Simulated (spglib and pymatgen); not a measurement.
## Tm2MgGe2: one structure

This cell was written in a non-standard basis with a shifted origin.

```
Tm2MgGe2
1.0
   -3.10473     2.53402     7.24111
   -4.61219     8.77411     2.01779
   -3.15625    -2.06442     1.76241
Ge Mg Tm
4 2 4
Direct
  0.66585   0.08218   0.18295
  0.41767   0.83036   0.43113
  0.41767   0.58218   0.43113
  0.16949   0.33036   0.67931
  0.91767   0.70627   0.93113
  0.91767   0.20627   0.93113
  0.41767   0.02916   0.93113
  0.77189   0.52916   0.57691
  0.41767   0.38338   0.93113
  0.06345   0.88338   0.28535
```

Q: What is the symmetry of this crystal? Give space group, standard cell and sites.

A: Tetragonal, point group 4/mmm, Pearson symbol tP10; the primitive cell holds 10 atoms. Sites, in one of the equivalent choices of origin:

Space group P4/mbm (No. 127); a = b = 7.1529 Å, c = 4.1629 Å, α = β = γ = 90.00°

| atom | site | symmetry | x | y | z |
|---|---|---|---|---|---|
| Tm | 4h | m.2m | 0.3229 | 0.1771 | 0.5000 |
| Mg | 2a | 4/m.. | 0.0000 | 0.0000 | 0.0000 |
| Ge | 4g | m.2m | 0.1241 | 0.3759 | 0.0000 |

The structure is the DFT-relaxed one (GGA, GGA+U or r2SCAN) of Materials Project entry mp-865403. By spglib and pymatgen, symprec 0.01 Å.
